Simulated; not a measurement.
**Preparing Li2Al2SiO6 (C222) as a host crystal**

Aim: the runs on the perfect crystal Li2Al2SiO6 (C222) that a defect calculation needs first.

Method: plane-wave PAW DFT, PBEsol; relaxation of the host's cell and atoms; PAW set soft_1, in the first sound run; inputs show where later runs differ.

**1. The structure**

Symmetry: C222, No. 21, orthorhombic system. Conventional cell: a = 5.311 Å, b = 9.211 Å, c = 5.785 Å, α = 90.00°, β = 90.00°, γ = 90.00°. Nearest to Li lie 4 O at 2.01 to 2.05 Å. Nearest to Al lie 4 O at 1.76 to 1.77 Å. Nearest to Si lie 4 O at 1.63 Å. Nearest to O lie 1 Si at 1.63 Å and 1 Al at 1.77 Å and 1 Li at 2.01 Å. O has 2 Al at 1.76 Å and 2 Li at 2.05 Å nearest. Farther neighbours and most contacts between anions are not listed.

**2. Host cell relaxation**

Cell and atoms are relaxed together, until forces and stress fall under their thresholds.

The input, cell/input.yaml:

```yaml
crystal:
  lattice:
    - [2.6555491, -4.6057478, 0.0]
    - [2.6555491, 4.6057478, 0.0]
    - [0.0, 0.0, 5.784893]
  atoms:
    - { symbol: Li, position: [0.0, 0.0, 0.216931] }
    - { symbol: Li, position: [0.0, 0.0, 0.783069] }
    - { symbol: Al, position: [0.5, 0.0, 0.16223] }
    - { symbol: Al, position: [0.0, 0.5, 0.83777] }
    - { symbol: Si, position: [0.5, 0.5, 0.5] }
    - { symbol: O, position: [0.215243, 0.409471, 0.661859] }
    - { symbol: O, position: [0.590529, 0.784757, 0.338141] }
    - { symbol: O, position: [0.176438, 0.823562, 0.0] }
    - { symbol: O, position: [0.784757, 0.590529, 0.661859] }
    - { symbol: O, position: [0.409471, 0.215243, 0.338141] }
    - { symbol: O, position: [0.823562, 0.176438, 0.0] }
basis:
  ecutwfc: 420
  xc_grid: 2
hamiltonian:
  xc: pbesol
  pseudopotentials: { kind: paw, paw: { folder: soft_1 }, xc_functional: pbe }
kpoints:
  mp_grid: { grid: [6, 6, 5] }
scf:
  occupations: { method: fixed }
  max_iter: 100
relax:
  f_tol: 0.005
  max_steps: 60
  cell: {}
output:
  forces: true
  stress: true
checkpoint:
  write: "../cell.run"
  compress: false
  write_wavefunctions: false
  write_every: 100000
```

Run with:

```
> dft run input.yaml --threads 4 --pin off --max-ram 7536MiB --backend cpu --events-out ev --progress --plain --runs-dir out
```

Numbers of over 12 decimals in the logs are rounded to 6 here.

Output:

```text
[... repeated set-up lines and file paths are left out, and long positions are rounded to six places ...]
Engine: dft, aarch64-unknown-linux-gnu
Pseudopotentials: kind: paw
Pseudopotential: Li, paw, valence charge 3, recommended cutoff 420 eV (normal), soft_1/Li.paw
Pseudopotential: Al, paw, valence charge 3, recommended cutoff 420 eV (normal), soft_1/Al.paw
Pseudopotential: Si, paw, valence charge 4, recommended cutoff 420 eV (normal), soft_1/Si.paw
Pseudopotential: O, paw, valence charge 6, recommended cutoff 420 eV (normal), soft_1/O.paw
Functional definition: PBEsol
  exchange = pbesol_x
  correlation = pbesol_c
Crystal: 11 atoms, lattice volume = 141.508 Å³
Basis set: ecut = 420 eV, 2769 PW (Γ), exchange–correlation on 72×72×80 points (8 copies of the dense FFT grid, shifted against one another)
Bands: 37, of which v1, the nominal top of the filled ones, is band 26 counted from 1 (25 counted from 0)
Symmetry: 4 space group operations
Space group: C222 (ITA 21), of the structure as read, at distance tolerance 5.2e-5 Å
k-points: 39 of 180 (time reversal used)
Non-local potential: Li, projectors of the file, l = 0: 3, l = 1: 2, l = 2: 1
Non-local potential: Al, projectors of the file, l = 0: 2, l = 1: 2, l = 2: 1
Non-local potential: Si, projectors of the file, l = 0: 2, l = 1: 2, l = 2: 1
Non-local potential: O, projectors of the file, l = 0: 2, l = 1: 2, l = 2: 1
PAW form: soft (Blöchl's): semilocal exchange-correlation on the pseudo side does not see the compensation charge
PAW frozen core: Al, regenerated for the run's functional, and the local potential with it (the file was generated under x = pbe(κ = 0.804, μ = 0.219515), c = pbe(β = 0.066725))
PAW frozen core: Si, regenerated for the run's functional, and the local potential with it (the file was generated under x = pbe(κ = 0.804, μ = 0.219515), c = pbe(β = 0.066725))
PAW frozen core: O, regenerated for the run's functional, and the local potential with it (the file was generated under x = pbe(κ = 0.804, μ = 0.219515), c = pbe(β = 0.066725))
PAW one-centre angular grid: Li, 110 points (default); XC on 64 Gauss nodes
PAW one-centre angular grid: Al, 110 points (default); XC on 64 Gauss nodes
PAW one-centre angular grid: Si, 110 points (default); XC on 64 Gauss nodes
PAW one-centre angular grid: O, 110 points (default); XC on 64 Gauss nodes
Initial density: superposition of atomic densities (chi_scale 0.1, normalization cell, long waves kept (reshape's long-wave potential 0.07 eV rms))
Initial wavefunctions: pseudopotential atomic-orbital guess
Functional: x = pbesol(κ = 0.804, μ = 0.123457), c = pbesol(β = 0.046)
SCF iter   1: F=—  HF=-5461.622744 eV  |F-HF|=—  |Δ(HF+E_count)|=         —  Δρ=1.03e-1  dr2=1.69e1  ethr=3.10e-3  ⟨swp⟩=4.9  Hψ=5587  notcnv=0  defer=336
preconditioner: auto → Resta (q_TF=auto, 2.309 Å⁻¹)  ε∞=2.7  [insulator: Δε(μ)=5.642 eV  Ē_g=16.489 eV  n_scr=22 (ndim 8)  ℏωp=21.6 eV  f_vac=0.000  ε∞_Penn≈2.7]
SCF iter   2: F=—  HF=-5457.232140 eV  |F-HF|=—  |Δ(HF+E_count)|=    4.39e0  Δρ=4.24e-2  dr2=1.59e0  ethr=3.10e-3  ⟨swp⟩=3.0  Hψ=3008  notcnv=0  defer=343
SCF iter   3: F=—  HF=-5456.922480 eV  |F-HF|=—  |Δ(HF+E_count)|=   3.10e-1  Δρ=1.86e-2  dr2=5.33e-1  ethr=3.06e-3  ⟨swp⟩=2.7  Hψ=1946  notcnv=0  defer=262
automatic band count: iteration 3 solves 35 bands in place of 37: the levels show a gap, and the empty bands left out lie too high to hold charge; the band table lists the bands solved (type scf.n_extra_bands for more)
SCF iter   4: F=—  HF=-5456.844717 eV  |F-HF|=—  |Δ(HF+E_count)|=   7.78e-2  Δρ=4.13e-3  dr2=2.10e-2  ethr=1.03e-3  ⟨swp⟩=2.2  Hψ=1902  notcnv=0  defer=228
automatic band count: iteration 4 solves 34 bands in place of 35: the levels show a gap, and the empty bands left out lie too high to hold charge; the band table lists the bands solved (type scf.n_extra_bands for more)
SCF iter   5: F=—  HF=-5456.851032 eV  |F-HF|=—  |Δ(HF+E_count)|=   6.32e-3  Δρ=2.50e-3  dr2=7.24e-3  ethr=4.05e-5  ⟨swp⟩=3.0  Hψ=2515  notcnv=0  defer=234
SCF iter   6: F=—  HF=-5456.853113 eV  |F-HF|=—  |Δ(HF+E_count)|=   2.08e-3  Δρ=9.18e-4  dr2=1.29e-3  ethr=1.39e-5  ⟨swp⟩=2.9  Hψ=1952  notcnv=0  defer=195
automatic band count: iteration 6 solves 33 bands in place of 34: the levels show a gap, and the empty bands left out lie too high to hold charge; the band table lists the bands solved (type scf.n_extra_bands for more)
SCF iter   7: F=—  HF=-5456.854037 eV  |F-HF|=—  |Δ(HF+E_count)|=   9.24e-4  Δρ=2.47e-4  dr2=1.03e-4  ethr=2.48e-6  ⟨swp⟩=2.9  Hψ=1942  notcnv=0  defer=195
SCF iter   8: F=—  HF=-5456.854133 eV  |F-HF|=—  |Δ(HF+E_count)|=   9.58e-5  Δρ=2.43e-5  dr2=1.18e-6  ethr=1.98e-7  ⟨swp⟩=2.0  Hψ=2045  notcnv=0  defer=195
SCF iter   9: F=—  HF=-5456.854158 eV  |F-HF|=—  |Δ(HF+E_count)|=   2.57e-5  Δρ=3.32e-6  dr2=1.68e-8  ethr=1.92e-10  ⟨swp⟩=4.0  Hψ=5808  notcnv=0
SCF iter  10: F=-5456.854158 eV  HF=-5456.854158 eV  |F-HF|=1.07e-9  |Δ(HF+E_count)|=   3.58e-8  Δρ=7.60e-7  dr2=9.20e-10  ethr=3.22e-11  ⟨swp⟩=2.5  Hψ=4398  notcnv=0
SCF 1 converged in 10 iterations: F = -5456.854158 eV  dr2 = 9.20e-10
  greatest PAW one-centre occupation: 1.000 electrons in one spin orbital (limit 2), on the Li atom at site 1 (counted from 0), in its partial waves of l = 0
relax step   1: F+E_penalty+E_count = -5456.85415829 eV  Δ(F+E_penalty+E_count) = +0.000e0 eV  max|allowed force component| = 4.240e-2 eV/Å  Δτ_max = 0.0000 Å  P = -2.609 GPa  Ω = 141.508 Å³  (10 SCF iters, dr2 threshold 1.00e-7 eV, accepted)
[... the SCF cycles and remarks between the steps are left out from here to the last step ...]
relax step   2: F+E_penalty+E_count = -5456.87623065 eV  Δ(F+E_penalty+E_count) = -2.207e-2 eV  max|allowed force component| = 3.591e-2 eV/Å  Δτ_max = 0.0065 Å  P = -1.422 GPa  Ω = 140.061 Å³  energy of the carried Pulay correction = +2.939e-3 eV  (6 SCF iters, dr2 threshold 1.10e-6 eV, accepted)
relax step   3: F+E_penalty+E_count = -5456.88812668 eV  Δ(F+E_penalty+E_count) = -1.190e-2 eV  max|allowed force component| = 2.158e-2 eV/Å  Δτ_max = 0.0070 Å  P = +0.063 GPa  Ω = 138.335 Å³  energy of the carried Pulay correction = +6.487e-3 eV  (6 SCF iters, dr2 threshold 1.10e-6 eV, accepted)
relax step   4: F+E_penalty+E_count = -5456.88825793 eV  Δ(F+E_penalty+E_count) = -1.312e-4 eV  max|allowed force component| = 1.501e-2 eV/Å  Δτ_max = 0.0011 Å  P = +0.036 GPa  Ω = 138.351 Å³  energy of the carried Pulay correction = +6.454e-3 eV  (5 SCF iters, dr2 threshold 2.96e-8 eV, accepted)
relax step   5: F+E_penalty+E_count = -5456.88834497 eV  Δ(F+E_penalty+E_count) = -8.705e-5 eV  max|allowed force component| = 2.431e-3 eV/Å  Δτ_max = 0.0023 Å  P = +0.001 GPa  Ω = 138.368 Å³  energy of the carried Pulay correction = +6.419e-3 eV  (6 SCF iters, dr2 threshold 1.41e-8 eV, accepted)
relax step   6: F+E_penalty+E_count = -5456.88289188 eV  Δ(F+E_penalty+E_count) = +5.453e-3 eV  max|allowed force component| = 2.217e-3 eV/Å  Δτ_max = 0.0000 Å  P = -0.079 GPa  Ω = 138.368 Å³  stress off target by 8.76e-2 GPa  SCF on the basis re-selected at this cell (its energy is not comparable with the rows above)  (6 SCF iters)
relax step   7: F+E_penalty+E_count = -5456.88308423 eV  Δ(F+E_penalty+E_count) = -1.923e-4 eV  max|allowed force component| = 3.046e-3 eV/Å  Δτ_max = 0.0008 Å  P = +0.004 GPa  Ω = 138.286 Å³  energy of the carried Pulay correction = +1.668e-4 eV  (6 SCF iters, dr2 threshold 1.92e-8 eV, accepted)
iter 1 solved again at ethr=5.97e-7 eV; its pass at ethr=3.10e-3 eV (dr2=3.10e-4 eV) is discarded
SCF iter   1: F=—  HF=-5456.882921 eV  |F-HF|=—  |Δ(HF+E_count)|=         —  Δρ=6.39e-6  dr2=1.90e-8  ethr=5.97e-7  ⟨swp⟩=3.1  Hψ=9053  notcnv=0  defer=351
eigensolver tolerance schedule: the retry pair's looser diagonalisation over-reported the residual by 16344.05 of it (diagonalisation noise at an unbounded share of the residual, at the tolerance the schedule requests for it); [...]
SCF iter   2: F=—  HF=-5456.882925 eV  |F-HF|=—  |Δ(HF+E_count)|=   3.91e-6  Δρ=4.44e-6  dr2=1.69e-8  ethr=3.65e-11  ⟨swp⟩=3.9  Hψ=3459  notcnv=0  defer=343
SCF iter   3: F=—  HF=-5456.882925 eV  |F-HF|=—  |Δ(HF+E_count)|=   1.96e-9  Δρ=2.49e-6  dr2=3.61e-9  ethr=3.25e-11  ⟨swp⟩=2.9  Hψ=2209  notcnv=0  defer=343
SCF iter   4: F=—  HF=-5456.882925 eV  |F-HF|=—  |Δ(HF+E_count)|=   3.73e-9  Δρ=1.29e-6  dr2=1.60e-9  ethr=6.95e-12  ⟨swp⟩=2.0  Hψ=2181  notcnv=0  defer=343
SCF iter   5: F=—  HF=-5456.882925 eV  |F-HF|=—  |Δ(HF+E_count)|=  2.36e-10  Δρ=6.45e-7  dr2=4.20e-10  ethr=3.08e-12  ⟨swp⟩=2.0  Hψ=2001  notcnv=0  defer=343
SCF iter   6: F=-5456.882925 eV  HF=-5456.882925 eV  |F-HF|=4.55e-11  |Δ(HF+E_count)|=  6.91e-11  Δρ=2.68e-7  dr2=7.20e-11  ethr=1.00e-12  ⟨swp⟩=3.0  Hψ=5133  notcnv=0
SCF 8 converged in 6 iterations: F = -5456.882925 eV  dr2 = 7.20e-11
relax step   8: F+E_penalty+E_count = -5456.88292470 eV  Δ(F+E_penalty+E_count) = +1.595e-4 eV  max|allowed force component| = 3.038e-3 eV/Å  Δτ_max = 0.0000 Å  P = +0.002 GPa  Ω = 138.286 Å³  stress off target by 9.04e-3 GPa  SCF on the basis re-selected at this cell (its energy is not comparable with the rows above)  (6 SCF iters)
basis re-selected at this cell: Δ(F+E_penalty+E_count) = +1.595e-4 eV, ΔP = -0.001 GPa vs the last step (what re-selecting the basis moved, of the pressure what is left beyond the Pulay correction that the steps carried, after the strain that the cell walked [...]
SCF converged after 6 iterations
Free energy (F): -5456.882925 eV
Harris-Foulkes:  -5456.882925 eV  (|F-HF|=4.55e-11)
Internal energy: -5456.882925 eV  (E = F + TS)
E sigma→0 (E₀):  -5456.882925 eV
Fermi energy:    1.939873 eV
--- Per-component energies (eV) ---
  E_band       = -357.499040
  E_kinetic    = 1153.541388
  E_local      = -3212.279487  (includes V_loc(G=0)·N_el)
  E_nonlocal   = 320.604065
  E_hartree    = 1184.442366
  E_xc         = -577.991950
  E_vxc        = -680.577687  (∫ρ·V_xc dr)
  E_paw        = -2403.543479  (= ΣΔE_a)
  E_vpaw       = -307.677851  (= ΣTr[D̂ρ^β])
  E_aug_tail   = 0.005408  (compensation charges beyond the density's cutoff)
  E_ewald      = -1921.942802
  E_core_change = 0.281566  (= ΣΔE_core)
  E_smearing   = -0.000000  (= −TS)
  E_closure    = -0.000000  (closes the sum)
  Σ components = -5456.882925   (vs F -5456.882925, Δ=0.00e0)
--- Forces (eV/Å), atoms counted from 1 ---
  atom   1  Li     0.00000000     0.00000000    -0.00099679
  atom   2  Li    -0.00000000     0.00000000     0.00099679
  atom   3  Al    -0.00000000     0.00000000     0.00230152
  atom   4  Al     0.00000000    -0.00000000    -0.00230152
  atom   5  Si    -0.00000000     0.00000000     0.00000000
  atom   6  O     -0.00203729     0.00182765     0.00130773
  atom   7  O      0.00203729     0.00182765    -0.00130773
  atom   8  O      0.00000000     0.00303848     0.00000000
  atom   9  O      0.00203729    -0.00182765     0.00130773
  atom  10  O     -0.00203729    -0.00182765    -0.00130773
  atom  11  O      0.00000000    -0.00303848     0.00000000
  max |Σ_I F_I| component: 2.60e-18 eV/Å
--- Stress (GPa, compression-positive) ---
        0.003229       0.000000       0.000000
        0.000000       0.009039       0.000000
        0.000000       0.000000      -0.004810
  P = ⅓ Tr σ = 0.0025 GPa (0.025 kbar)
--- Relaxed structure (6 steps of the walk, 6 accepted, 2 SCFs on fresh bases) ---
  F+E_penalty+E_count = -5456.88292470 eV   max|allowed force component| = 3.038e-3 eV/Å   (the final SCF, on the basis selected at the relaxed cell)
  cell:  # Å, volume = 138.2864 Å³
    - [2.641918, -4.565962, 2.1073389399776458e-18]
    - [2.641918, 4.565962, 2.1073389399776527e-18]
    - [4.5906627305456815e-18, 0, 5.731889]
  atoms:
    - { symbol: Li, position: [0, 0, 0.217808] }
    - { symbol: Li, position: [0, 0, 0.782192] }
    - { symbol: Al, position: [0.5, -1.4012328616402853e-19, 0.161281] }
    - { symbol: Al, position: [-7.286891096130746e-19, 0.5, 0.838719] }
    - { symbol: Si, position: [0.5, 0.5, 0.5] }
    - { symbol: O, position: [0.214267, 0.407064, 0.662731] }
    - { symbol: O, position: [0.592936, 0.785733, 0.337269] }
    - { symbol: O, position: [0.175115, 0.824885, 0] }
    - { symbol: O, position: [0.785733, 0.592936, 0.662731] }
    - { symbol: O, position: [0.407064, 0.214267, 0.337269] }
    - { symbol: O, position: [0.824885, 0.175115, 0] }
```

Wall time 33 s (4 threads of Arm Neoverse V1, shared host); peak memory 0.42 GiB; 2.1 min of CPU time.

Step by step:

```
step  energy less that of the first step (eV)  largest force component (eV/Å)  pressure (GPa)  volume (Å³)
   1                                   0.0000                          0.0424           -2.61       141.51
   2                                  -0.0221                          0.0359           -1.42       140.06
   3                                  -0.0340                          0.0216            0.06       138.33
   4                                  -0.0341                          0.0150            0.04       138.35
   5                                  -0.0342                          0.0024            0.00       138.37
   6                                  -0.0287                          0.0022           -0.08       138.37
   7                                  -0.0289                          0.0030            0.00       138.29
  8*                                  -0.0288                          0.0030            0.00       138.29
```

Relaxation steps marked * repeat the geometry before them on a plane-wave basis chosen anew for their cell, so energy and pressure can jump there. The log counts 2 steps on a newly chosen plane-wave basis, not all of them marked here; energy and pressure can jump at such steps.

The run keeps the 4 symmetry operations that it works with, so distortions that break them were not tested.

```
conventional cell, symmetrised  before  after  change
                         a (Å)   5.311  5.284  -0.5 %
                         b (Å)   9.211  9.132  -0.9 %
                         c (Å)   5.785  5.732  -0.9 %
              volume (Å³/atom)   12.86  12.57  -2.3 %
```

The atoms that moved most (Å, as changes of fractional coordinates times the final cell):

```
atom      dx      dy      dz  length
  O7   0.009  -0.007  -0.005   0.012
  O9   0.009   0.007   0.005   0.012
 O10  -0.009   0.007  -0.005   0.012
  O6  -0.009  -0.007   0.005   0.012
  O8   0.000   0.012   0.000   0.012
 O11   0.000  -0.012   0.000   0.012
 Al4   0.000   0.000   0.005   0.005
 Al3   0.000   0.000  -0.005   0.005
```

This step gave:

| Item | Value |
| --- | --- |
| pressure | 0.002486 GPa |

The relaxation ends with a largest force component of 0.0030 eV/Å and a pressure of 0.00 GPa.

(Continued in part 2 of 4.)

[Logs are printed without paths, hosts, clocks, repeated set-up lines and the standing remarks that a program may print on its own settings, such as how far it seeks lower states.]

[Hosts, paths, dates, database ids (printed as entryN), source tags and the programs' standing remarks are cut or masked in the printed files.]

[Runs of the host that timed out are not shown.]

[For some hosts the program warned that the k-mesh of the response run may be too coarse for force constants and the static dielectric constant; such warnings are not always shown.]
